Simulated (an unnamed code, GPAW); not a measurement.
**Optical response of NaTaO2 (model structure)**

Aim: the dielectric function of NaTaO2 (model structure), and the optical constants that follow from it. The structure is a model built here, which may or may not match a known phase. It was built so: All Li replaced by Na and V replaced by Ta in the R-3m structure of LiVO2. The cell is first relaxed with the unnamed code.

Main program and level: GPAW 26.7.0; DFT, revPBE, plane-wave PAW (GPAW data sets), scalar-relativistic, RPA, optical limit.

### 1. The starting structure

The structure is trigonal, space group R-3m (No. 166). Conventional cell: a = 3.177 Å, b = 3.177 Å, c = 16.544 Å, α = 90.00°, β = 90.00°, γ = 120.00°. Nearest to Ta lie 6 O at 2.22 Å. Nearest to Na lie 6 O at 2.38 Å. Nearest to O lie 3 Ta at 2.22 Å and 3 Na at 2.38 Å. All Li replaced by Na and V replaced by Ta in the R-3m structure of LiVO2. Farther neighbours and most contacts between anions are not listed.

### 2. Relaxation

The structure was built or cut out here, so it is relaxed before any spectrum is computed.

This step: DFT, revPBE, plane-wave PAW, default files, scalar-relativistic, relaxation (unnamed code).

input.yaml

```yaml
crystal:
  lattice:
    - [1.5886819006, 0.9172259213, 5.5146872503]
    - [-1.5886819006, 0.9172259213, 5.5146872503]
    - [0.0, -1.8344518476, 5.5146872494]
  atoms:
    - { symbol: Ta, position: [0.5, 0.5, 0.5] }
    - { symbol: Na, position: [0.0, 0.0, 0.0] }
    - { symbol: O, position: [0.7582, 0.7582, 0.7582] }
    - { symbol: O, position: [0.2418, 0.2418, 0.2418] }
kpoints:
  mp_grid: { grid: [8, 8, 8] }
scf:
  occupations: { method: fermi_dirac, width: 0.05 }
hamiltonian:
  xc: revpbe
output:
  forces: true
  stress: true
relax:
  f_tol: 0.02
  max_steps: 50
  cell: {}
```

On the command line:

```bash
> dft run input.yaml --threads 1 --pin off --max-ram 4096MiB --backend cpu --events-out ev --progress --plain --runs-dir out
```

Numbers of over 12 decimals in the logs are rounded to 6 here.

Log:

```text
basis.fft_grid_basis auto: the FFT boxes are laid along the combinations [[1, 0, -1], [0, 1, -1], [0, 0, 1]] of the cell's own vectors, 3.177, 3.177 and 5.812 Å long. The dense box has 24×24×40 points. Along the cell's own vectors, as sized, it would have 40×40×40, 2.78 times as many. Of the 12 symmetry operations that the crystal satisfies within crystal.symmetry.tolerance (time reversal apart; of a slab, those that [...]
Engine: dft, aarch64-unknown-linux-gnu
Pseudopotentials: kind: paw
Pseudopotential: Ta, paw, valence charge 13, recommended cutoff 420 eV (normal), Ta.paw
Pseudopotential: Na, paw, valence charge 9, recommended cutoff 420 eV (normal), Na.paw
Pseudopotential: O, paw, valence charge 6, recommended cutoff 420 eV (normal), O.paw
Functional definition: revPBE
  parameter kappa = 1.245
  parameter beta = 0.066725
  exchange = pbe_x(kappa = kappa, mu = beta*pi^2/3)
  correlation = pbe_c(beta = beta)
Crystal: 4 atoms, lattice volume = 48.215 Å³
Basis set: ecut = 420 eV, 943 PW (Γ), FFT grids on a1−a3, a2−a3, a3, exchange–correlation on 48×48×80 points (8 copies of the dense FFT grid, shifted against one another)
Bands: 21, of which v1, the nominal top of the filled ones, is band 17 counted from 1 (16 counted from 0)
Symmetry: 12 space group operations
Space group: R-3m (ITA 166), of the structure as read, at distance tolerance 3.6e-5 Å
k-points: 65 of 512
Non-local potential: Ta, projectors of the file, l = 0: 3, l = 1: 2, l = 2: 2, l = 3: 1
Non-local potential: Na, projectors of the file, l = 0: 3, l = 1: 2, l = 2: 1
Non-local potential: O, projectors of the file, l = 0: 2, l = 1: 2, l = 2: 1
PAW form: soft (Blöchl's): semilocal exchange-correlation on the pseudo side does not see the compensation charge
PAW frozen core: Ta, regenerated for the run's functional, and the local potential with it (the file was generated under x = pbe(κ = 0.804, μ = 0.219515), c = pbe(β = 0.066725))
PAW frozen core: Na, regenerated for the run's functional, and the local potential with it (the file was generated under x = pbe(κ = 0.804, μ = 0.219515), c = pbe(β = 0.066725))
PAW frozen core: O, regenerated for the run's functional, and the local potential with it (the file was generated under x = pbe(κ = 0.804, μ = 0.219515), c = pbe(β = 0.066725))
PAW one-centre angular grid: Ta, 590 points (default); XC on 64 Gauss nodes
PAW one-centre angular grid: Na, 110 points (default); XC on 64 Gauss nodes
PAW one-centre angular grid: O, 110 points (default); XC on 64 Gauss nodes
Initial density: superposition of atomic densities (neutral atoms: chi_scale 0, normalization atom), corrected by the library's trained network
Initial wavefunctions: pseudopotential atomic-orbital guess
Functional: x = revpbe(κ = 1.245, μ = 0.219515), c = pbe(β = 0.066725)
SCF iter   1: F=—  HF=-12569.263447 eV  |F-HF|=—  |Δ(HF+E_count)|=         —  Δρ=8.21e-3  dr2=4.11e-2  ethr=1.77e-3  ⟨swp⟩=5.8  Hψ=6419  notcnv=0
preconditioner: auto → LDOS  [metal: Δε(μ)=0.015 eV  Ē_g=14.971 eV  σ=0.050 eV  W_gap=0.07  n_scr=16 (ndim 8)  ℏωp=26.2 eV  f_vac=0.016  D(μ)=2.65/eV (n_scr^D=28)  β→1.0]
SCF iter   2: F=—  HF=-12569.256031 eV  |F-HF|=—  |Δ(HF+E_count)|=   7.42e-3  Δρ=3.76e-3  dr2=5.86e-3  ethr=1.21e-4  ⟨swp⟩=3.0  Hψ=3025  notcnv=0
SCF iter   3: F=—  HF=-12569.255319 eV  |F-HF|=—  |Δ(HF+E_count)|=   7.12e-4  Δρ=1.44e-3  dr2=1.30e-3  ethr=1.72e-5  ⟨swp⟩=2.4  Hψ=2295  notcnv=0
SCF iter   4: F=—  HF=-12569.255028 eV  |F-HF|=—  |Δ(HF+E_count)|=   2.92e-4  Δρ=4.10e-4  dr2=6.45e-5  ethr=3.84e-6  ⟨swp⟩=2.0  Hψ=2151  notcnv=0
SCF iter   5: F=—  HF=-12569.254987 eV  |F-HF|=—  |Δ(HF+E_count)|=   4.09e-5  Δρ=1.08e-4  dr2=3.24e-6  ethr=1.90e-7  ⟨swp⟩=2.0  Hψ=2416  notcnv=0
SCF iter   6: F=—  HF=-12569.254988 eV  |F-HF|=—  |Δ(HF+E_count)|=   8.61e-7  Δρ=2.25e-5  dr2=1.43e-7  ethr=9.53e-9  ⟨swp⟩=2.0  Hψ=2418  notcnv=0
SCF iter   7: F=-12569.254988 eV  HF=-12569.254988 eV  |F-HF|=1.15e-9  |Δ(HF+E_count)|=   1.39e-7  Δρ=6.95e-6  dr2=1.73e-8  ethr=2.94e-10  ⟨swp⟩=4.1  Hψ=4797  notcnv=0
SCF 1 converged in 7 iterations: F = -12569.254988 eV  dr2 = 1.73e-8
  greatest PAW one-centre occupation: 0.999 electrons in one spin orbital (limit 2), on the Na atom at site 1 (counted from 0), in its partial waves of l = 0
relax step   1: F+E_penalty+E_count = -12569.25498778 eV  Δ(F+E_penalty+E_count) = +0.000e0 eV  max|allowed force component| = 1.586e-1 eV/Å  Δτ_max = 0.0000 Å  P = -6.808 GPa  Ω = 48.215 Å³  (7 SCF iters, dr2 threshold 1.00e-7 eV, accepted)
Crystal: 4 atoms, lattice volume = 46.250 Å³
Basis set: ecut = 420 eV, 889 PW (Γ), FFT grids on a1−a3, a2−a3, a3, exchange–correlation on 48×48×80 points (8 copies of the dense FFT grid, shifted against one another)
Initial density: handed on by an earlier stage of this run
Initial wavefunctions: those handed on with the density
iter 1 solved again at ethr=1.67e-4 eV; its pass at ethr=3.10e-3 eV (dr2=5.67e-2 eV) is discarded
SCF iter   1: F=—  HF=-12569.594252 eV  |F-HF|=—  |Δ(HF+E_count)|=         —  Δρ=1.04e-2  dr2=5.67e-2  ethr=1.67e-4  ⟨swp⟩=1.0  Hψ=8588  notcnv=0
preconditioner: auto → LDOS  [metal: Δε(μ)=0.010 eV  Ē_g=15.471 eV  σ=0.050 eV  W_gap=0.05  n_scr=16 (ndim 8)  ℏωp=26.7 eV  f_vac=0.027  D(μ)=2.43/eV (n_scr^D=28)  β→1.0]
SCF iter   2: F=—  HF=-12569.582138 eV  |F-HF|=—  |Δ(HF+E_count)|=   1.21e-2  Δρ=6.66e-3  dr2=1.38e-2  ethr=1.67e-4  ⟨swp⟩=2.0  Hψ=2565  notcnv=0
SCF iter   3: F=—  HF=-12569.580067 eV  |F-HF|=—  |Δ(HF+E_count)|=   2.07e-3  Δρ=1.13e-3  dr2=1.17e-3  ethr=4.05e-5  ⟨swp⟩=2.0  Hψ=2081  notcnv=0
SCF iter   4: F=—  HF=-12569.580006 eV  |F-HF|=—  |Δ(HF+E_count)|=   6.12e-5  Δρ=4.76e-4  dr2=1.49e-4  ethr=3.43e-6  ⟨swp⟩=2.0  Hψ=1795  notcnv=0
SCF iter   5: F=—  HF=-12569.579913 eV  |F-HF|=—  |Δ(HF+E_count)|=   9.31e-5  Δρ=1.78e-4  dr2=9.64e-6  ethr=4.37e-7  ⟨swp⟩=2.0  Hψ=2248  notcnv=0
SCF iter   6: F=—  HF=-12569.579909 eV  |F-HF|=—  |Δ(HF+E_count)|=   4.17e-6  Δρ=4.39e-5  dr2=4.91e-7  ethr=2.83e-8  ⟨swp⟩=2.1  Hψ=2385  notcnv=0
SCF iter   7: F=-12569.579909 eV  HF=-12569.579909 eV  |F-HF|=4.12e-9  |Δ(HF+E_count)|=   2.23e-7  Δρ=1.20e-5  dr2=3.97e-8  ethr=1.18e-9  ⟨swp⟩=4.0  Hψ=4349  notcnv=0
SCF 2 converged in 7 iterations: F = -12569.579909 eV  dr2 = 3.97e-8
relax step   2: F+E_penalty+E_count = -12569.57990911 eV  Δ(F+E_penalty+E_count) = -3.249e-1 eV  max|allowed force component| = 4.165e-1 eV/Å  Δτ_max = 0.0042 Å  P = -0.518 GPa  Ω = 46.250 Å³  energy of the carried Pulay correction = +5.944e-3 eV  (7 SCF iters, dr2 threshold 4.00e-7 eV, accepted)
Crystal: 4 atoms, lattice volume = 44.940 Å³
Basis set: ecut = 420 eV, 873 PW (Γ), FFT grids on a1−a3, a2−a3, a3, exchange–correlation on 48×48×80 points (8 copies of the dense FFT grid, shifted against one another)
iter 1 solved again at ethr=1.68e-4 eV; its pass at ethr=3.10e-3 eV (dr2=5.70e-2 eV) is discarded
SCF iter   1: F=—  HF=-12569.679884 eV  |F-HF|=—  |Δ(HF+E_count)|=         —  Δρ=1.16e-2  dr2=5.70e-2  ethr=1.68e-4  ⟨swp⟩=1.0  Hψ=8402  notcnv=0
preconditioner: auto → LDOS  [metal: Δε(μ)=0.038 eV  Ē_g=15.410 eV  σ=0.050 eV  W_gap=0.19  n_scr=16 (ndim 8)  ℏωp=27.1 eV  f_vac=0.027  D(μ)=2.06/eV (n_scr^D=22)  β→1.0]
SCF iter   2: F=—  HF=-12569.669112 eV  |F-HF|=—  |Δ(HF+E_count)|=   1.08e-2  Δρ=4.65e-3  dr2=1.08e-2  ethr=1.68e-4  ⟨swp⟩=2.8  Hψ=2625  notcnv=0
SCF iter   3: F=—  HF=-12569.667403 eV  |F-HF|=—  |Δ(HF+E_count)|=   1.71e-3  Δρ=1.64e-3  dr2=1.71e-3  ethr=3.19e-5  ⟨swp⟩=2.0  Hψ=2529  notcnv=0
SCF iter   4: F=—  HF=-12569.667055 eV  |F-HF|=—  |Δ(HF+E_count)|=   3.48e-4  Δρ=1.02e-3  dr2=5.09e-4  ethr=5.02e-6  ⟨swp⟩=2.3  Hψ=1911  notcnv=0
SCF iter   5: F=—  HF=-12569.666955 eV  |F-HF|=—  |Δ(HF+E_count)|=   1.00e-4  Δρ=1.99e-4  dr2=3.22e-5  ethr=1.50e-6  ⟨swp⟩=2.2  Hψ=1746  notcnv=0
SCF iter   6: F=—  HF=-12569.666965 eV  |F-HF|=—  |Δ(HF+E_count)|=   9.90e-6  Δρ=3.88e-5  dr2=5.48e-7  ethr=9.47e-8  ⟨swp⟩=2.2  Hψ=1865  notcnv=0
SCF iter   7: F=-12569.666965 eV  HF=-12569.666965 eV  |F-HF|=2.04e-8  |Δ(HF+E_count)|=   1.66e-7  Δρ=1.29e-5  dr2=3.84e-8  ethr=1.18e-9  ⟨swp⟩=4.2  Hψ=4567  notcnv=0
SCF 3 converged in 7 iterations: F = -12569.666965 eV  dr2 = 3.84e-8
relax step   3: F+E_penalty+E_count = -12569.66696522 eV  Δ(F+E_penalty+E_count) = -8.706e-2 eV  max|allowed force component| = 3.915e-1 eV/Å  Δτ_max = 0.0415 Å  P = +0.942 GPa  Ω = 44.940 Å³  energy of the carried Pulay correction = +1.005e-2 eV  (7 SCF iters, dr2 threshold 4.00e-7 eV, accepted)
[...]
relax step   4: F+E_penalty+E_count = -12569.67941650 eV  Δ(F+E_penalty+E_count) = -1.245e-2 eV  max|allowed force component| = 7.308e-2 eV/Å  Δτ_max = 0.0221 Å  P = -0.011 GPa  Ω = 45.645 Å³  energy of the carried Pulay correction = +7.826e-3 eV  (6 SCF iters, dr2 threshold 4.00e-7 eV, accepted)
[...]
relax step   5: F+E_penalty+E_count = -12569.68193758 eV  Δ(F+E_penalty+E_count) = -2.521e-3 eV  max|allowed force component| = 1.472e-2 eV/Å  Δτ_max = 0.0025 Å  P = -0.026 GPa  Ω = 45.578 Å³  energy of the carried Pulay correction = +8.035e-3 eV  (5 SCF iters, dr2 threshold 4.00e-7 eV, accepted)
[...]
relax step   6: F+E_penalty+E_count = -12569.68193267 eV  Δ(F+E_penalty+E_count) = +4.912e-6 eV  max|allowed force component| = 3.879e-4 eV/Å  Δτ_max = 0.0010 Å  P = +0.013 GPa  Ω = 45.586 Å³  energy of the carried Pulay correction = +8.009e-3 eV  (3 SCF iters, dr2 threshold 8.17e-9 eV, accepted)
[...]
relax step   7: F+E_penalty+E_count = -12569.69252748 eV  Δ(F+E_penalty+E_count) = -1.059e-2 eV  max|allowed force component| = 1.190e-3 eV/Å  Δτ_max = 0.0000 Å  P = +0.242 GPa  Ω = 45.586 Å³  stress off target by 1.19e0 GPa  SCF on the basis re-selected at this cell (its energy is not comparable with the rows above)  (7 SCF iters)
[...]
relax step   8: F+E_penalty+E_count = -12569.69325039 eV  Δ(F+E_penalty+E_count) = -7.229e-4 eV  max|allowed force component| = 1.043e-4 eV/Å  Δτ_max = 0.0032 Å  P = +0.038 GPa  Ω = 45.697 Å³  energy of the carried Pulay correction = -3.388e-4 eV  (4 SCF iters, dr2 threshold 4.00e-7 eV, accepted)
[...]
relax step   9: F+E_penalty+E_count = -12569.69320732 eV  Δ(F+E_penalty+E_count) = +4.307e-5 eV  max|allowed force component| = 1.305e-4 eV/Å  Δτ_max = 0.0003 Å  P = -0.004 GPa  Ω = 45.713 Å³  energy of the carried Pulay correction = -3.869e-4 eV  (3 SCF iters, dr2 threshold 2.07e-8 eV, accepted)
iter 1 solved again at ethr=1.93e-8 eV; its pass at ethr=3.10e-3 eV (dr2=6.58e-6 eV) is discarded
SCF iter   1: F=—  HF=-12569.693329 eV  |F-HF|=—  |Δ(HF+E_count)|=         —  Δρ=2.03e-4  dr2=5.13e-7  ethr=1.93e-8  ⟨swp⟩=3.7  Hψ=10288  notcnv=0
preconditioner: auto → LDOS  [metal: Δε(μ)=0.039 eV  Ē_g=15.510 eV  σ=0.050 eV  W_gap=0.19  n_scr=16 (ndim 8)  ℏωp=26.9 eV  f_vac=0.038  D(μ)=2.03/eV (n_scr^D=22)  β→1.0]
SCF iter   2: F=—  HF=-12569.693567 eV  |F-HF|=—  |Δ(HF+E_count)|=   2.38e-4  Δρ=1.81e-5  dr2=1.13e-7  ethr=1.51e-9  ⟨swp⟩=2.0  Hψ=2411  notcnv=0
SCF iter   3: F=—  HF=-12569.693567 eV  |F-HF|=—  |Δ(HF+E_count)|=   4.06e-8  Δρ=4.95e-6  dr2=5.46e-9  ethr=3.33e-10  ⟨swp⟩=2.0  Hψ=1993  notcnv=0
SCF iter   4: F=—  HF=-12569.693567 eV  |F-HF|=—  |Δ(HF+E_count)|=   2.14e-8  Δρ=8.31e-7  dr2=2.83e-10  ethr=1.60e-11  ⟨swp⟩=2.0  Hψ=2409  notcnv=0
SCF iter   5: F=—  HF=-12569.693567 eV  |F-HF|=—  |Δ(HF+E_count)|=  4.47e-10  Δρ=3.58e-7  dr2=6.80e-11  ethr=1.00e-12  ⟨swp⟩=4.3  Hψ=4911  notcnv=0
SCF iter   6: F=-12569.693567 eV  HF=-12569.693567 eV  |F-HF|=1.82e-12  |Δ(HF+E_count)|=  2.91e-11  Δρ=1.13e-7  dr2=7.78e-12  ethr=1.00e-12  ⟨swp⟩=4.1  Hψ=4439  notcnv=0
SCF 10 converged in 6 iterations: F = -12569.693567 eV  dr2 = 7.78e-12
relax step  10: F+E_penalty+E_count = -12569.69356676 eV  Δ(F+E_penalty+E_count) = -3.594e-4 eV  max|allowed force component| = 3.004e-4 eV/Å  Δτ_max = 0.0000 Å  P = +0.012 GPa  Ω = 45.713 Å³  stress off target by 4.50e-2 GPa  SCF on the basis re-selected at this cell (its energy is not comparable with the rows above)  (6 SCF iters)
basis re-selected at this cell: Δ(F+E_penalty+E_count) = -3.594e-4 eV, ΔP = +0.016 GPa vs the last step (what re-selecting the basis moved, of the pressure what is left beyond the Pulay correction that the steps carried, after the strain that the cell walked since its last selection, with what the two solves' SCF thresholds leave and, on support functions, any second-order correction that the steps lacked; it is no m [...]
SCF converged after 6 iterations
Free energy (F): -12569.693567 eV
Harris-Foulkes:  -12569.693567 eV  (|F-HF|=1.82e-12)
Internal energy: -12569.677956 eV  (E = F + TS)
E sigma→0 (E₀):  -12569.685761 eV
Entropy (-TS):   -0.015611 eV (-3.903 meV/atom)
Fermi energy:    13.339264 eV
--- Per-component energies (eV) ---
  E_band       = -298.620930
  E_kinetic    = 840.266583
  E_local      = -2308.543462  (includes V_loc(G=0)·N_el)
  E_nonlocal   = 223.445267
  E_hartree    = 806.355746
  E_xc         = -407.559311
  E_vxc        = -444.810274  (∫ρ·V_xc dr)
  E_paw        = -8987.886899  (= ΣΔE_a)
  E_vpaw       = -221.695503  (= ΣTr[D̂ρ^β])
  E_aug_tail   = 0.005032  (compensation charges beyond the density's cutoff)
  E_ewald      = -2735.692657
  E_core_change = -0.068255  (= ΣΔE_core)
  E_smearing   = -0.015611  (= −TS)
  E_closure    = -0.000000  (closes the sum)
  Σ components = -12569.693567   (vs F -12569.693567, Δ=0.00e0)
--- Forces (eV/Å), atoms counted from 1 ---
  atom   1  Ta     0.00000000     0.00000000     0.00000000
  atom   2  Na     0.00000000     0.00000000    -0.00000000
  atom   3  O      0.00000000    -0.00000000     0.00030043
  atom   4  O      0.00000000     0.00000000    -0.00030043
  max |Σ_I F_I| component: 5.42e-20 eV/Å
--- Stress (GPa, compression-positive) ---
       -0.004533       0.000000       0.000000
        0.000000      -0.004533      -0.000000
        0.000000      -0.000000       0.044987
  P = ⅓ Tr σ = 0.0120 GPa (0.120 kbar)
--- Relaxed structure (8 steps of the walk, 8 accepted, 2 SCFs on fresh bases) ---
  F+E_penalty+E_count = -12569.69356676 eV   max|allowed force component| = 3.004e-4 eV/Å   (the final SCF, on the basis selected at the relaxed cell)
  cell:  # Å, volume = 45.7129 Å³
    - [1.476068, 0.852208, 6.056691]
    - [-1.476068, 0.852208, 6.056691]
    - [0, -1.704416, 6.056691]
  atoms:
    - { symbol: Ta, position: [0.5, 0.5, 0.5] }
    - { symbol: Na, position: [0, 0, 0] }
    - { symbol: O, position: [0.756892, 0.756892, 0.756892] }
    - { symbol: O, position: [0.243108, 0.243108, 0.243108] }
```

The job ended after 29 s (1 thread of Arm Neoverse V2, shared host; peak memory 0.36 GiB).

Relaxation path:

| step | energy less that of the first step (eV) | largest force component (eV/Å) | pressure (GPa) | volume (Å³) |
| --- | --- | --- | --- | --- |
| 1 | 0.0000 | 0.1586 | -6.81 | 48.22 |
| 2 | -0.3249 | 0.4165 | -0.52 | 46.25 |
| 3 | -0.4120 | 0.3915 | 0.94 | 44.94 |
| 4 | -0.4244 | 0.0731 | -0.01 | 45.64 |
| 5 | -0.4269 | 0.0147 | -0.03 | 45.58 |
| 6 | -0.4269 | 0.0004 | 0.01 | 45.59 |
| 7* | -0.4375 | 0.0012 | 0.24 | 45.59 |
| 8 | -0.4383 | 0.0001 | 0.04 | 45.70 |
| 9 | -0.4382 | 0.0001 | 0.00 | 45.71 |
| 10* | -0.4386 | 0.0003 | 0.01 | 45.71 |

Relaxation steps marked * repeat the geometry before them on a plane-wave basis chosen anew for their cell, so energy and pressure can jump there.

The run keeps the 12 symmetry operations that it works with, so distortions that break them were not tested.

| conventional cell, symmetrised | before | after | change |
| --- | --- | --- | --- |
| a (Å) | 3.177 | 2.952 | -7.1 % |
| b (Å) | 3.177 | 2.952 | -7.1 % |
| c (Å) | 16.544 | 18.170 | +9.8 % |
| volume (Å³/atom) | 12.05 | 11.43 | -5.2 % |

The atoms that moved most (Å, as changes of fractional coordinates times the final cell):

| atom | dx | dy | dz | length |
| --- | --- | --- | --- | --- |
| O4 | 0.000 | 0.000 | 0.024 | 0.024 |
| O3 | 0.000 | 0.000 | -0.024 | 0.024 |

The relaxed structure:

```xyz
4
Lattice="1.4761 0.8522 6.0567 -1.4761 0.8522 6.0567 0.0000 -1.7044 6.0567" Properties=species:S:1:pos:R:3 pbc="T T T"
Ta    0.0000    0.0000    9.0850
Na    0.0000    0.0000    0.0000
O     0.0000    0.0000   13.7528
O     0.0000    0.0000    4.4173
```

The relaxation ends with a largest force component of 3.0e-4 eV/Å and a pressure of 0.01 GPa.

(Continued in part 2 of 3.)

[Machine, clock and banner lines and Python warnings are left out of the logs.]

[Logs are printed without paths, hosts, clocks, repeated set-up lines and the standing remarks that a program may print on its own settings, such as how far it seeks lower states.]

[Hosts, paths, dates, database ids (printed as entryN), source tags and the programs' standing remarks are cut or masked in the printed files.]
